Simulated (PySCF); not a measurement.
Gas-phase reaction: Al2F6 + AlOCl = 3 AlF2 + ClO

Computed with PySCF (xtb for GFN2) and rigid-rotor harmonic-oscillator thermochemistry at 1 bar. 'Table' is the NASA 1993 thermochemical table (part measured, part estimated). After a fit of one offset per element over all species, the range-separated, M06-2X, PBE0/def2-QZVP and CCSD(T)/def2-TZVPP enthalpies, where run, lie to one side of the table for Al2F6 (+36 kJ/mol), AlOCl (+112 kJ/mol), AlF2 (+60 kJ/mol): a fault of the table's entry, another state or a shared error of the levels is possible; this was not checked at source. † marks an energy on the PBE0/def2-TZVP geometry and frequencies; other levels use their own. Open shells (unrestricted): AlF2 (multiplicity 2), ClO (multiplicity 2); the rest are closed-shell singlets. GFN2 has no spin-polarisation term. Spin-orbit splitting is ignored; it lowers the true energy and changes the entropy of ClO. B3LYP is the form with VWN-RPA correlation. The table's entry may be an old estimate for Al2F6, AlOCl, AlF2, ClO (not checked at source).

```csv
level,"ΔH°(298 K), kJ"
table,999.3
B3LYP/def2-TZVP†,(withheld)
BLYP/def2-TZVP†,931.1
GFN2-xTB,(withheld)
M06-2X/def2-TZVP†,(withheld)
LDA/def2-TZVP†,1042.4
ωB97M-V/def2-TZVP†,1048.7
```

Question: Complete the blanks.

Answer: 
- B3LYP/def2-TZVP†, ΔH°(298 K), kJ: 966.6
- GFN2-xTB, ΔH°(298 K), kJ: 1054.4
- M06-2X/def2-TZVP†, ΔH°(298 K), kJ: 1022.0
